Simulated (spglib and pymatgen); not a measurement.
## Li₂GeF₆ structure problem

Input:

```yaml
crystal:
  lattice:
    - [8.33342, 0.00000, 0.00000]
    - [-4.16671, 7.21695, 0.00000]
    - [0.00000, 0.00000, 4.53555]
  atoms:
    - { symbol: Li, position: [0.70016, 0.00000, 0.00000] }
    - { symbol: Li, position: [0.00000, 0.70016, 0.00000] }
    - { symbol: Li, position: [0.29984, 0.29984, 0.00000] }
    - { symbol: Li, position: [0.63452, 0.63452, 0.50000] }
    - { symbol: Li, position: [0.36548, 0.00000, 0.50000] }
    - { symbol: Li, position: [0.00000, 0.36548, 0.50000] }
    - { symbol: Ge, position: [0.66667, 0.33333, 0.01003] }
    - { symbol: Ge, position: [0.33333, 0.66667, 0.98997] }
    - { symbol: Ge, position: [0.00000, 0.00000, 0.50000] }
    - { symbol: F, position: [0.09726, 0.20695, 0.72331] }
    - { symbol: F, position: [0.79305, 0.89031, 0.72331] }
    - { symbol: F, position: [0.10969, 0.90274, 0.72331] }
    - { symbol: F, position: [0.20695, 0.09726, 0.27669] }
    - { symbol: F, position: [0.89031, 0.79305, 0.27669] }
    - { symbol: F, position: [0.90274, 0.10969, 0.27669] }
    - { symbol: F, position: [0.45953, 0.22241, 0.78581] }
    - { symbol: F, position: [0.77759, 0.23712, 0.78581] }
    - { symbol: F, position: [0.76288, 0.54047, 0.78581] }
    - { symbol: F, position: [0.22241, 0.45953, 0.21419] }
    - { symbol: F, position: [0.23712, 0.77759, 0.21419] }
    - { symbol: F, position: [0.54047, 0.76288, 0.21419] }
    - { symbol: F, position: [0.42176, 0.54888, 0.76487] }
    - { symbol: F, position: [0.45112, 0.87288, 0.76487] }
    - { symbol: F, position: [0.12712, 0.57824, 0.76487] }
    - { symbol: F, position: [0.54888, 0.42176, 0.23513] }
    - { symbol: F, position: [0.87288, 0.45112, 0.23513] }
    - { symbol: F, position: [0.57824, 0.12712, 0.23513] }
```

### Question
Reduce this cell to its standard setting and name the space group.

### Answer
Trigonal, point group 32, Pearson symbol hP27; the primitive cell holds 27 atoms. Sites, in one of the equivalent choices of origin:

Space group P321 (No. 150); a = b = 8.3334 Å, c = 4.5355 Å, α = β = 90.00°, γ = 120.00°

```tsv
atom	site	symmetry	x	y	z
Li	3e	.2.	0.2998	0.2998	0.0000
Li	3f	.2.	0.6345	0.6345	0.5000
Ge	2d	3..	0.6667	0.3333	0.0100
Ge	1b	32.	0.0000	0.0000	0.5000
F	6g	1	0.2070	0.0973	0.2767
F	6g	1	0.2224	0.4595	0.2142
F	6g	1	0.5782	0.1271	0.2351
```

The structure is the DFT-relaxed one (GGA, GGA+U or r2SCAN) of Materials Project entry mp-5368. (spglib and pymatgen; tolerance 0.01 Å.)
